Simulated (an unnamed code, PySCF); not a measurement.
System: H2Al, doublet: symmetric bend, bond length relaxed. Scanned: H-Al-H angle. Other coordinates (Al-H bond length) were minimised at B3LYP/def2-TZVP.

UHF/LANL2DZ = unrestricted Hartree-Fock/LANL2DZ, with its core potentials past Ne run with PySCF; UHF/STO-3G = unrestricted Hartree-Fock/STO-3G (PySCF); UKS-B3LYP/6-31G* = PySCF with unrestricted B3LYP/6-31G*, spherical d; FCI/cc-pVDZ = full CI/cc-pVDZ, frozen core in the unnamed code.

Energies relative to the lowest point of each profile, in kJ/mol; the last columns give the difference from FCI:

```json
[
 {"a / °": "172.06", "UHF/LANL2DZ": "84.5", "UHF/STO-3G": "208.7", "UKS-B3LYP/6-31G*": "86.2", "FCI/cc-pVDZ": "87.0", "UHF/LANL2DZ − FCI/cc-pVDZ": "-2.5", "UHF/STO-3G − FCI/cc-pVDZ": "121.7", "UKS-B3LYP/6-31G* − FCI/cc-pVDZ": "-0.8"},
 {"a / °": "165.53", "UHF/LANL2DZ": "72.1", "UHF/STO-3G": "170.8", "UKS-B3LYP/6-31G*": "73.4", "FCI/cc-pVDZ": "72.3", "UHF/LANL2DZ − FCI/cc-pVDZ": "-0.2", "UHF/STO-3G − FCI/cc-pVDZ": "98.5", "UKS-B3LYP/6-31G* − FCI/cc-pVDZ": "1.1"},
 {"a / °": "157.88", "UHF/LANL2DZ": "54.4", "UHF/STO-3G": "127.4", "UKS-B3LYP/6-31G*": "55.1", "FCI/cc-pVDZ": "53.1", "UHF/LANL2DZ − FCI/cc-pVDZ": "1.3", "UHF/STO-3G − FCI/cc-pVDZ": "74.3", "UKS-B3LYP/6-31G* − FCI/cc-pVDZ": "2.0"},
 {"a / °": "147.20", "UHF/LANL2DZ": "31.0", "UHF/STO-3G": "75.5", "UKS-B3LYP/6-31G*": "31.3", "FCI/cc-pVDZ": "29.3", "UHF/LANL2DZ − FCI/cc-pVDZ": "1.7", "UHF/STO-3G − FCI/cc-pVDZ": "46.2", "UKS-B3LYP/6-31G* − FCI/cc-pVDZ": "2.0"},
 {"a / °": "138.80", "UHF/LANL2DZ": "16.4", "UHF/STO-3G": "43.3", "UKS-B3LYP/6-31G*": "16.5", "FCI/cc-pVDZ": "14.9", "UHF/LANL2DZ − FCI/cc-pVDZ": "1.4", "UHF/STO-3G − FCI/cc-pVDZ": "28.3", "UKS-B3LYP/6-31G* − FCI/cc-pVDZ": "1.6"},
 {"a / °": "132.36", "UHF/LANL2DZ": "8.0", "UHF/STO-3G": "23.9", "UKS-B3LYP/6-31G*": "8.2", "FCI/cc-pVDZ": "7.0", "UHF/LANL2DZ − FCI/cc-pVDZ": "1.0", "UHF/STO-3G − FCI/cc-pVDZ": "16.8", "UKS-B3LYP/6-31G* − FCI/cc-pVDZ": "1.2"},
 {"a / °": "122.52", "UHF/LANL2DZ": "0.8", "UHF/STO-3G": "4.7", "UKS-B3LYP/6-31G*": "1.0", "FCI/cc-pVDZ": "0.6", "UHF/LANL2DZ − FCI/cc-pVDZ": "0.3", "UHF/STO-3G − FCI/cc-pVDZ": "4.1", "UKS-B3LYP/6-31G* − FCI/cc-pVDZ": "0.4"},
 {"a / °": "117.99", "UHF/LANL2DZ": "0.0", "UHF/STO-3G": "0.0", "UKS-B3LYP/6-31G*": "0.0", "FCI/cc-pVDZ": "0.0", "UHF/LANL2DZ − FCI/cc-pVDZ": "0.0", "UHF/STO-3G − FCI/cc-pVDZ": "0.0", "UKS-B3LYP/6-31G* − FCI/cc-pVDZ": "0.0"},
 {"a / °": "106.52", "UHF/LANL2DZ": "5.7", "UHF/STO-3G": "1.2", "UKS-B3LYP/6-31G*": "4.9", "FCI/cc-pVDZ": "5.9", "UHF/LANL2DZ − FCI/cc-pVDZ": "-0.3", "UHF/STO-3G − FCI/cc-pVDZ": "-4.7", "UKS-B3LYP/6-31G* − FCI/cc-pVDZ": "-1.0"},
 {"a / °": "101.37", "UHF/LANL2DZ": "12.2", "UHF/STO-3G": "8.6", "UKS-B3LYP/6-31G*": "10.9", "FCI/cc-pVDZ": "12.3", "UHF/LANL2DZ − FCI/cc-pVDZ": "-0.1", "UHF/STO-3G − FCI/cc-pVDZ": "-3.8", "UKS-B3LYP/6-31G* − FCI/cc-pVDZ": "-1.5"},
 {"a / °": "93.25", "UHF/LANL2DZ": "28.3", "UHF/STO-3G": "29.8", "UKS-B3LYP/6-31G*": "25.4", "FCI/cc-pVDZ": "27.7", "UHF/LANL2DZ − FCI/cc-pVDZ": "0.6", "UHF/STO-3G − FCI/cc-pVDZ": "2.1", "UKS-B3LYP/6-31G* − FCI/cc-pVDZ": "-2.3"},
 {"a / °": "84.66", "UHF/LANL2DZ": "53.9", "UHF/STO-3G": "67.4", "UKS-B3LYP/6-31G*": "48.6", "FCI/cc-pVDZ": "51.7", "UHF/LANL2DZ − FCI/cc-pVDZ": "2.1", "UHF/STO-3G − FCI/cc-pVDZ": "15.7", "UKS-B3LYP/6-31G* − FCI/cc-pVDZ": "-3.2"},
 {"a / °": "76.68", "UHF/LANL2DZ": "86.8", "UHF/STO-3G": "119.2", "UKS-B3LYP/6-31G*": "78.3", "FCI/cc-pVDZ": "82.0", "UHF/LANL2DZ − FCI/cc-pVDZ": "4.8", "UHF/STO-3G − FCI/cc-pVDZ": "37.2", "UKS-B3LYP/6-31G* − FCI/cc-pVDZ": "-3.7"},
 {"a / °": "66.41", "UHF/LANL2DZ": "144.3", "UHF/STO-3G": "215.7", "UKS-B3LYP/6-31G*": "130.3", "FCI/cc-pVDZ": "132.9", "UHF/LANL2DZ − FCI/cc-pVDZ": "11.4", "UHF/STO-3G − FCI/cc-pVDZ": "82.8", "UKS-B3LYP/6-31G* − FCI/cc-pVDZ": "-2.6"},
 {"a / °": "60", "UHF/LANL2DZ": "189.4", "UHF/STO-3G": "296.8", "UKS-B3LYP/6-31G*": "171.1", "FCI/cc-pVDZ": "171.6", "UHF/LANL2DZ − FCI/cc-pVDZ": "17.8", "UHF/STO-3G − FCI/cc-pVDZ": "125.2", "UKS-B3LYP/6-31G* − FCI/cc-pVDZ": "-0.5"}
]
```

UHF/LANL2DZ is furthest from FCI/cc-pVDZ at 60 (17.8 kJ/mol, above); its mean absolute difference over the points is 3.0 kJ/mol.

UHF/STO-3G is furthest from FCI/cc-pVDZ at 60 (125.2 kJ/mol, above); its mean absolute difference over the points is 44.1 kJ/mol.

UKS-B3LYP/6-31G* is furthest from FCI/cc-pVDZ at 76.68 (-3.7 kJ/mol, below); its mean absolute difference over the points is 1.6 kJ/mol.

The scan ran from 180.0 to 60.0; beyond the range shown the relaxed coordinates jump or full CI changes its symmetry label.
